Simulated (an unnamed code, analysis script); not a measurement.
## MnPt: where the moment collapses

Wanted: energy and moment of MnPt against volume, with typed moments, small moments and no spin.

Calculated with the unnamed code; PBE, PAW set soft_1.

Report form: the programs' logs are mostly left out.

### 1. Set-up

It takes space group P4/mmm (No. 123, tetragonal). The conventional cell has a = 2.830 Å, b = 2.830 Å, c = 3.660 Å, α = 90.00°, β = 90.00°, γ = 90.00°. Nearest to Mn lie 8 Pt at 2.71 Å and 4 Mn at 2.83 Å. Nearest to Pt lie 8 Mn at 2.71 Å and 4 Pt at 2.83 Å. Farther neighbours are not listed.

### 2. Two spin channels first

A collinear run comes first: it shows whether moments survive, and how large they are.

The input, input.yaml:

```yaml
crystal:
  lattice:
    - [2.83, 0.0, 0.0]
    - [0.0, 2.83, 0.0]
    - [0.0, 0.0, 3.66]
  atoms:
    - { symbol: Mn, position: [0.0, 0.0, 0.0], spin: 3.5 }
    - { symbol: Pt, position: [0.5, 0.5, 0.5] }
magnetization:
  spin_polarized: true
kpoints:
  mp_grid: { grid: [12, 12, 9] }
hamiltonian:
  xc: pbe
  pseudopotentials: { kind: paw, paw: { folder: soft_1 } }
scf:
  occupations: { method: fermi_dirac, width: 0.05 }
  max_iter: 120
  convergence: { dr2_threshold: 1.0e-08 }
  lower_state_search: "off"
```

Started as:

```sh
$ dft run input.yaml --threads 2 --pin off --max-ram 5120MiB --backend cpu --events-out ev --progress --plain --runs-dir out
```

Elapsed: 27 s, on 2 threads of Intel Xeon at 2.50GHz (Skylake/Cascade Lake), shared host; peak memory 0.4 GiB; 28 s of CPU time.

Spin moment in the atom's sphere by atom:

| atom | spin moment in the atom's sphere (μB) |
| --- | --- |
| Mn1 | 3.75 |
| Pt2 | 0.39 |

Tables count atoms from 1; parts of the log count from 0.

The run ends ferromagnetic, with a net moment of 4.23 μB a cell. With one Mn atom carrying the moment, parallel order of its images is forced by the cell, not found.

### 3. Mesh refined

Levels at the Fermi energy are partly filled, so moments and energy differences can hang on the k-mesh, and the state is solved again on a denser one.

input.yaml, the sections that differ from step 2:

```yaml
crystal:
  lattice:
    - [2.83, 0.0, 0.0]
    - [0.0, 2.83, 0.0]
    - [0.0, 0.0, 3.66]
  atoms:
    - { symbol: Mn, position: [0.0, 0.0, 0.0], spin: 3.75 }
    - { symbol: Pt, position: [0.5, 0.5, 0.5] }
kpoints:
  mp_grid: { grid: [14, 14, 11] }
basis:
  ecutwfc: 420.0
checkpoint:
  read: start
  write: ck
  compress: false
  write_wavefunctions: false
  write_every: 100000
# magnetization, hamiltonian, scf: as in step 2
```

It took 27 s on 2 threads; peak memory 0.46 GiB.

Spin moment in the atom's sphere by atom:

| atom | spin moment in the atom's sphere (μB) |
| --- | --- |
| Mn1 | 3.73 |
| Pt2 | 0.37 |

The run ends ferromagnetic, with a net moment of 4.17 μB a cell, against 4.23 μB on the first mesh.

The cell's volume is scaled by the factor named; fractional positions stay, and energies count from the lowest run.

### 4. Factor 0.82, typed moments

Three starts at each size show whether high-spin, low-spin and non-magnetic states coexist. One mesh, built for the smallest cell, and one cutoff serve all sizes, so that energies can be subtracted.

input.yaml, the sections that differ from step 3:

```yaml
crystal:
  lattice:
    - [2.64885216, 0.0, 0.0]
    - [0.0, 2.64885216, 0.0]
    - [0.0, 0.0, 3.42572399]
  atoms:
    - { symbol: Mn, position: [0.0, 0.0, 0.0], spin: 3.5 }
    - { symbol: Pt, position: [0.5, 0.5, 0.5] }
output:
  stress: true
# magnetization, kpoints, hamiltonian, scf, basis: as in step 3
# checkpoint: removed
```

Started as:

```sh
$ dft run input.yaml --threads 1 --pin off --max-ram 2560MiB --backend cpu --events-out ev --progress --plain --runs-dir out
```

The job ended after 78 s (1 thread; peak memory 0.45 GiB).

It ends ferromagnetic, with 1.91 μB on the largest site.

### 5. Factor 0.82, starting moments cut to 30 %

A self-consistent run from these starting moments shows which magnetic state they lead to.

Edit input.yaml of step 4 so:

```diff
@@ -6,3 +6,3 @@
   atoms:
-    - { symbol: Mn, position: [0.0, 0.0, 0.0], spin: 3.5 }
+    - { symbol: Mn, position: [0.0, 0.0, 0.0], spin: 1.05 }
     - { symbol: Pt, position: [0.5, 0.5, 0.5] }
```

Run time: 78 s. Hardware: 1 thread; peak memory 0.44 GiB.

It ends ferromagnetic, with 1.91 μB on the largest site.

### 6. Factor 0.94, starting moments cut to 30 %

The density is converged from the given moments; the state reached depends on that start.

Edit input.yaml of step 5 so:

```diff
@@ -2,5 +2,5 @@
   lattice:
-    - [2.64885216, 0.0, 0.0]
-    - [0.0, 2.64885216, 0.0]
-    - [0.0, 0.0, 3.42572399]
+    - [2.77222869, 0.0, 0.0]
+    - [0.0, 2.77222869, 0.0]
+    - [0.0, 0.0, 3.58528516]
   atoms:
```

Run time: 86 s. Hardware: 1 thread; peak memory 0.46 GiB.

It ends ferromagnetic, with 3.52 μB on the largest site.

For the largest spin moment in the atom's sphere, step 5 gave 1.91 μB; this run, with scale 0.94, gives 3.52 μB (+84 %).

### 7. Factor 1, no spin

input.yaml, the sections that differ from step 6:

```yaml
crystal:
  lattice:
    - [2.83, 0.0, 0.0]
    - [0.0, 2.83, 0.0]
    - [0.0, 0.0, 3.66]
  atoms:
    - { symbol: Mn, position: [0.0, 0.0, 0.0] }
    - { symbol: Pt, position: [0.5, 0.5, 0.5] }
scf:
  occupations: { method: fermi_dirac, width: 0.05 }
  max_iter: 120
  convergence: { dr2_threshold: 1.0e-08 }
# kpoints, hamiltonian, basis, output: as in step 6
# magnetization: removed
```

Elapsed: 29 s, on 1 thread; peak memory 0.41 GiB.

This is the reference without moments at this size.

### 8. Factor 1.06, no spin

Edit input.yaml of step 7 so:

```diff
@@ -2,5 +2,5 @@
   lattice:
-    - [2.83, 0.0, 0.0]
-    - [0.0, 2.83, 0.0]
-    - [0.0, 0.0, 3.66]
+    - [2.88550429, 0.0, 0.0]
+    - [0.0, 2.88550429, 0.0]
+    - [0.0, 0.0, 3.73178293]
   atoms:
```

Run time: 30 s. Hardware: 1 thread; peak memory 0.41 GiB.

This is the reference without moments at this size.

### 9. Factor 1.2, no spin

Edit input.yaml of step 8 so:

```diff
@@ -2,5 +2,5 @@
   lattice:
-    - [2.88550429, 0.0, 0.0]
-    - [0.0, 2.88550429, 0.0]
-    - [0.0, 0.0, 3.73178293]
+    - [3.00732375, 0.0, 0.0]
+    - [0.0, 3.00732375, 0.0]
+    - [0.0, 0.0, 3.88933036]
   atoms:
```

The job ended after 31 s (1 thread; peak memory 0.42 GiB).

This is the reference without moments at this size.

21 more runs differ from these in the same keys alone and are tabled below.

### 10. Side runs that gave no result

| changed | outcome |
| --- | --- |
| scf.convergence.dr2_threshold | refused or stopped by the program |

### 11. The curves

| factor | E typed (meV/atom) | E small | E no spin | largest moment, typed (μB) | small | state, typed | state, small |
| --- | --- | --- | --- | --- | --- | --- | --- |
| 0.82 | 386.0 | 386.0 | 472.7 | 1.91 | 1.91 | ferromagnetic | ferromagnetic |
| 0.88 | 191.3 | 191.3 | 369.9 | 3.15 | 3.15 | ferromagnetic | ferromagnetic |
| 0.94 | 60.6 | 60.6 | 378.8 | 3.52 | 3.52 | ferromagnetic | ferromagnetic |
| 0.97 | 24.3 | 24.3 | 413.1 | 3.64 | 3.64 | ferromagnetic | ferromagnetic |
| 1 | 4.8 | 4.8 | 462.7 | 3.73 | 3.73 | ferromagnetic | ferromagnetic |
| 1.03 | 0.0 | 0.0 | 524.6 | 3.80 | 3.80 | ferromagnetic | ferromagnetic |
| 1.06 | 7.7 | 7.7 | 596.6 | 3.87 | 3.87 | ferromagnetic | ferromagnetic |
| 1.12 | 53.4 | 53.4 | 763.0 | 3.99 | 3.99 | ferromagnetic | ferromagnetic |
| 1.2 | 160.1 | 160.1 | 1014.9 | 4.11 | 4.11 | ferromagnetic | ferromagnetic |

### 12. Results

| Property | Result |
| --- | --- |
| lowest run | factor 1.03, typed moments |
| largest moment, typed start | 1.91 μB at 0.82 to 4.11 μB at 1.2 |
| gain by magnetism | 86.7 to 854.7 meV/atom |

What this shows: From a factor of 0.82 to 1.2 the largest moment goes from 1.9 to 4.11 μB. The moment grows with the cell, as narrower bands favour. Site moments are taken in spheres that grow with the cell. It rises fastest, by 1.2 μB between 0.82 and 0.88; the grid is too coarse to tell a step from a steep rise. Both magnetic starts, which share one pattern of signs, end on one state at every size; other orders were not tried. Without spin the lowest energy lies at 0.88, under the magnetic state's 1.03: moments expand the cell. The cell's shape and the atoms were not relaxed. The 27 scaled-cell runs took 26 min of wall time, added up.

[Logs and program files are shortened in this print: banners, set-up blocks, solver, clock and traceback lines can be left out without a mark of their own.]

[Logs are printed without paths, hosts, clocks, repeated set-up lines and the standing remarks that a program may print on its own settings, such as how far it seeks lower states.]

[Hosts, paths, dates, database ids (printed as entryN), source tags and the programs' standing remarks are cut or masked in the printed files.]

[Where the input sets lower_state_search to off, the program did not look for lower states, so one may exist.]
